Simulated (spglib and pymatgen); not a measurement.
```cif
data_S6Sm3Tm3
_chemical_formula_sum 'Sm3 Tm3 S6'
_space_group_name_H-M_alt 'R-3m :H'
_space_group_IT_number 166
_space_group_name_Hall '-R 3 2"'
_cell_length_a 3.88377
_cell_length_b 3.88377
_cell_length_c 19.50057
_cell_angle_alpha 90.000
_cell_angle_beta 90.000
_cell_angle_gamma 120.000
loop_
_atom_site_label
_atom_site_type_symbol
_atom_site_symmetry_multiplicity
_atom_site_Wyckoff_symbol
_atom_site_fract_x
_atom_site_fract_y
_atom_site_fract_z
_atom_site_occupancy
Sm1 Sm 3 a 0.00000 0.00000 0.00000 1
Tm1 Tm 3 b 0.00000 0.00000 0.50000 1
S1 S 6 c 0.00000 0.00000 0.24414 1
```

**Question.** How many optical modes are there at Γ, of which symmetry, and which show in IR and Raman spectra?

**Answer.** Point group -3m, 4 atoms in the primitive cell, 12 modes. Γ = A1g + Eg + 3A2u + 3Eu. Acoustic: A2u + Eu. IR active: 2A2u + 2Eu. Raman active: A1g + Eg. Silent: none. (Labels as in phonopy's character tables, standard setting.)

The structure is the DFT-relaxed one (GGA, GGA+U or r2SCAN) of Materials Project entry mp-1218978. Analysis: spglib and pymatgen, 0.01 Å.
